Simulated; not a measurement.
# What a tighter setting buys: kpoints.mp_grid.grid, OsC (P6/mmm, 6 atoms in the cell)

```
OsC
1.0
    5.30874     0.00000     0.00000
   -2.65437     4.59750     0.00000
    0.00000     0.00000     4.28369
Os C
3 3
Direct
  0.50000   0.00000   0.00000
  0.50000   0.50000   0.00000
  0.00000   0.50000   0.00000
  0.00000   0.00000   0.00000
  0.33333   0.66667   0.50000
  0.66667   0.33333   0.50000
```

Level of theory: PBE (plane waves, PAW).

Base settings: kpoints.mp_grid.grid = 6 6 6; hamiltonian.xc = pbe; hamiltonian.pseudopotentials = {kind: paw} (the program's default PAW files); scf.occupations.method = gaussian; scf.occupations.width = 0.05 eV.

Misses are taken against the tightest run, 18 18 19, which need not be fully converged itself. The energy is the free energy per atom.

The count of work is k-points × plane waves × bands × iterations; it is no time, and leaves out set-up, grids and terms that scale otherwise. 

The starting cell was generated: these elements placed on a structure prototype, without a prior relaxation; it need not be a known phase or ordering of this composition. Spin polarisation is off. In the base run, with a pressure of about -33 GPa the cell is away from its equilibrium volume at this level. The program's pressure includes its estimate of the finite-basis (Pulay) stress.

The runs (kpoints.mp_grid.grid): 1 1 1 | 2 2 2 | 2 2 3 | 3 3 3 | 4 4 4 | 5 5 5 | 6 6 6 | 7 7 7 | 8 8 9 | 10 10 10 | 11 11 12 | 14 14 15 | 18 18 19.

Task: Which is the coarsest setting among those run that, with all tighter ones, holds the energy within 5 meV/atom of the reference, and what does it save?

Result: 5 5 5, off by 1.8 meV/atom; it needs 0.035 of the reference's count of work. The coarser 2 2 3 also lies inside, but a setting between leaves the range again, so that is luck.

Task: Which is the coarsest setting among those run that, with all tighter ones, holds the energy within 2 meV/atom of the reference, and what does it save?

Result: 10 10 10, off by 0.54 meV/atom; it needs 0.23 of the reference's count of work. The coarser 5 5 5 also lies inside, but a setting between leaves the range again, so that is luck.

Task: What does the step from 4 4 4 to 6 6 6 buy?

Result: It takes the miss in the energy from 36 to 1.4 meV/atom, for 2.3 times the count of work.

| kpoints.mp_grid.grid | energy less reference (meV/atom) | pressure less reference (GPa) | count of work / reference |
|---|---|---|---|
| 1 1 1 | 626.58 | 4.99 | 0.011 |
| 2 2 2 | -69.13 | 1.10 | 0.015 |
| 2 2 3 | 3.67 | 0.28 | 0.014 |
| 3 3 3 | 20.35 | 0.89 | 0.016 |
| 4 4 4 | -35.98 | -0.99 | 0.028 |
| 5 5 5 | -1.76 | -0.11 | 0.035 |
| 6 6 6 | -1.43 | -0.25 | 0.066 |
| 7 7 7 | 0.12 | 0.09 | 0.076 |
| 8 8 9 | 3.28 | 0.03 | 0.14 |
| 10 10 10 | 0.54 | 0.07 | 0.23 |
| 11 11 12 | 0.38 | 0.02 | 0.26 |
| 14 14 15 | -0.13 | -0.06 | 0.45 |
| 18 18 19 | 0.00 | 0.00 | 1.0 |

Keys are those of the program.
